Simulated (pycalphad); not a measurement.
CALPHAD calculation (pycalphad, COST 507 light-alloy database (1999)), 1 atm. The data set is of 1999 and partly superseded. Amounts are mole fractions of atoms.

### Question
Compare equilibrium and Scheil-Gulliver solidification of Al-2.78Zn-14.52Sn (at.%).

### Answer
Both start at the liquidus, 597 °C. In full equilibrium the last liquid goes at 209 °C (range 388 K), and at 202 °C the alloy holds fcc + bct (Sn). With no diffusion in the solid (Scheil-Gulliver, steps of 2 K) the liquid lasts to an invariant point at 197 °C (range 400 K), where the last 0.13 of it freezes; the solid then holds fcc 0.84, bct (Sn) 0.15, hcp (Zn) 0.02.

```csv
"last step ahead of the change, T (°C)",liquid left there,liquid composition there (at.%),solids forming below it
597,1.00,"2.8 Zn, 14.5 Sn",fcc
205,0.16,"10.5 Zn, 88.2 Sn",bct (Sn) + fcc
197,0.13,"13.4 Zn, 85.4 Sn",bct (Sn) + fcc + hcp (Zn)
```
Solids once formed stay as they are in this model, so peritectic reactions do not proceed; the changes are located to one step.
